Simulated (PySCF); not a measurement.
C6H7BO2S, SMILES C=Cc1ccc(B(O)O)s1, GFN2-xTB optimised geometry.

```
17

C     -2.39    -2.86     0.00
C     -1.06    -2.89     0.00
C     -0.20    -1.74     0.00
C      1.17    -1.74     0.00
C      1.72    -0.45     0.00
C      0.78     0.56     0.00
B      1.00     2.10     0.00
O     -0.08     2.91    -0.02
O      2.24     2.67     0.01
S     -0.81    -0.11     0.00
H     -2.92    -1.92     0.00
H     -2.98    -3.75     0.00
H     -0.54    -3.84     0.00
H      1.76    -2.64     0.00
H      2.78    -0.27     0.00
H      0.13     3.84    -0.02
H      2.98     2.08     0.02
```

Density from PySCF with B3LYP/def2-SVP at that geometry.

Minimum of the electron density along straight lines between bonded atoms, close to the bond critical point (lines longer than 1.1 times the sum of covalent radii, or with two minima, are not listed):

| bond | length / Å | ρ at the minimum / e bohr⁻³ | ∇²ρ there / e bohr⁻⁵ | position (fraction from the first atom) |
|---|---|---|---|---|
| C1–C2 | 1.330 | 0.343 | -0.93 | 0.50 |
| C2–C3 | 1.438 | 0.284 | -0.71 | 0.49 |
| C3–C4 | 1.374 | 0.319 | -0.81 | 0.51 |
| C4–C5 | 1.401 | 0.304 | -0.77 | 0.50 |
| C5–C6 | 1.374 | 0.317 | -0.79 | 0.50 |
| C6–B7 | 1.560 | 0.182 | -0.09 | 0.68 |
| B7–O8 | 1.349 | 0.209 | 1.15 | 0.33 |
| B7–O9 | 1.364 | 0.200 | 1.11 | 0.33 |
| C3–S10 | 1.737 | 0.211 | -0.45 | 0.47 |
| C6–S10 | 1.733 | 0.211 | -0.43 | 0.46 |
| C1–H11 | 1.077 | 0.284 | -1.09 | 0.63 |
| C1–H12 | 1.076 | 0.284 | -1.10 | 0.64 |
| C2–H13 | 1.083 | 0.282 | -1.07 | 0.63 |
| C4–H14 | 1.076 | 0.284 | -1.08 | 0.63 |
| C5–H15 | 1.078 | 0.282 | -1.06 | 0.62 |
| O8–H16 | 0.958 | 0.357 | -2.41 | 0.82 |
| O9–H17 | 0.955 | 0.360 | -2.42 | 0.81 |
